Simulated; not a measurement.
**Parameter sweep on a (001) slab of SiOs (parent structure as set up here; 4 atoms in the cell)**

```xyz
4
Lattice="3.8898 0.0000 0.0000 -1.9449 3.3687 0.0000 0.0000 0.0000 20.0478" Properties=species:S:1:pos:R:3 pbc="T T T"
Si     0.0000     2.2458     8.0000
Si     1.9449     1.1229    10.6985
Os     0.0000     0.0000    12.0478
Os     0.0000     0.0000     9.3492
```

Base run A: PBE, self-consistent single point.

Its settings: basis.ecutwfc = 30.9 Ry; kpoints.mp_grid.grid = 10 10 1; hamiltonian.xc = pbe; hamiltonian.pseudopotentials = {kind: paw} (the program's default PAW files); scf.occupations.method = gaussian; scf.occupations.width = 0.0037 Ry.

The starting cell was generated: these elements placed on a structure prototype, without a prior relaxation; it need not be a known phase or ordering of this composition. The slab is cut from that crystal, and its faces are unrelaxed. Its lattice was rescaled in the plane by a random factor within 2.5 % of one. Spin polarisation is off. The two faces of this cut differ, and no dipole correction was used. In the base run, forces exceed 1 eV/Å.

A dash stands where there is no value to compare (another energy zero or no entropy term, no result, no spin, no clean gap, or a mesh too coarse for one). Absolute energies have different zeros for different potentials, functionals, Hubbard and dispersion terms and are not compared across them.

Run A gave: largest force (eV/Å) 3.660.

Runs:
- B: hamiltonian.dispersion: default → d3bj [PBE-D3BJ]
- C: hamiltonian.dispersion: default → d3bjatm [PBE-D3BJ-ATM]
- D: hamiltonian.dispersion: default → d4 [PBE-D4]

### Question
What does run C change against A?

### Answer
The largest force goes from 3.660 to 3.783 eV/Å.

### Question
What does run D change against A?

### Answer
The largest force goes from 3.660 to 3.802 eV/Å.

### Question
What does run B change against A?

### Answer
The largest force goes from 3.660 to 3.778 eV/Å.

```json
[
 {"run": "A", "largest force (eV/Å)": "3.660", "dispersion energy (eV/atom)": "–"},
 {"run": "B", "largest force (eV/Å)": "3.778", "dispersion energy (eV/atom)": "-0.297"},
 {"run": "C", "largest force (eV/Å)": "3.783", "dispersion energy (eV/atom)": "-0.291"},
 {"run": "D", "largest force (eV/Å)": "3.802", "dispersion energy (eV/atom)": "-0.332"}
]
```

Keys are those of the program.
